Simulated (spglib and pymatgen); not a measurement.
**Zr3(Cu2Ge)2 in P-62m**

```cif
data_Cu4Ge2Zr3
_chemical_formula_sum 'Zr3 Cu4 Ge2'
_space_group_name_H-M_alt 'P-62m'
_space_group_IT_number 189
_space_group_name_Hall 'P -6 -2'
_cell_length_a 6.40496
_cell_length_b 6.40496
_cell_length_c 4.00452
_cell_angle_alpha 90.000
_cell_angle_beta 90.000
_cell_angle_gamma 120.000
loop_
_atom_site_label
_atom_site_type_symbol
_atom_site_symmetry_multiplicity
_atom_site_Wyckoff_symbol
_atom_site_fract_x
_atom_site_fract_y
_atom_site_fract_z
_atom_site_occupancy
Zr1 Zr 3 g 0.40850 0.40850 0.50000 1
Cu1 Cu 1 b 0.00000 0.00000 0.50000 1
Cu2 Cu 3 f 0.00000 0.23863 0.00000 1
Ge1 Ge 2 c 0.33333 0.66667 0.00000 1
```

Task: Decompose the zone-centre vibrations into irreducible representations and say which are IR or Raman active.

Result: Point group -6m2, 9 atoms in the primitive cell, 27 modes. Γ = 2A1' + 2A2' + 7E' + A1'' + 4A2'' + 2E''. Acoustic: E' + A2''. IR active: 6E' + 3A2''. Raman active: 2A1' + 6E' + 2E''. Silent: 2A2' + A1''. (Labels as in phonopy's character tables, standard setting.)

Task: Can this crystal be polar, piezoelectric or chiral, and how many independent tensor components has it?

Result: Point group: -6m2
Centre of inversion: no
Chiral (Sohncke) group: no
Spontaneous polarisation: forbidden
Dielectric tensor: 2 independent; non-zero ε11, ε22, ε33
Piezoelectric tensor: 1 independent; non-zero d11, d12, d26
Elastic tensor: 5 independent; non-zero C11, C12, C13, C22, C23, C33, C44, C55, C66

(Cartesian frame: a along x, b in the xy plane; Voigt indices.)

Structure: Materials Project mp-15985, relaxed with DFT. Analysis: spglib and pymatgen, 0.01 Å.
